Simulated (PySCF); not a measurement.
Gas-phase reaction: AlH3.NH3 + NH → AlH + 2 NH3

Computed with PySCF and rigid-rotor harmonic-oscillator thermochemistry at 1 bar. † marks an energy on the PBE0/def2-TZVP geometry and frequencies; other levels use their own. 6-31G* has spherical d functions here. Open shells (unrestricted): NH (multiplicity 3); the rest are closed-shell singlets. B3LYP is the form with VWN-RPA correlation. Adducts (AlH3.NH3) have no counterpoise correction, and HF, PBE, BLYP, B3LYP and PBE0 lack dispersion. AlH3.NH3: computed as isolated molecules; such fragments, hydroxides, amides, oligomers or adducts are transient or little studied in the gas.

B3LYP/def2-TZVP† gives ΔH°(298 K) = -164 kJ.

Q: What do B3LYP/6-31G*, PBE0/def2-QZVP†, ωB97M-V/def2-TZVP† give?

A: B3LYP/6-31G*: -126 kJ; PBE0/def2-QZVP†: -161 kJ; ωB97M-V/def2-TZVP†: -161 kJ. For scale, ΔH°(298 K) is -164 kJ at this level, -161 kJ at ωB97M-V/def2-TZVP†, and runs from -213 to 24 kJ over the 20 levels computed.
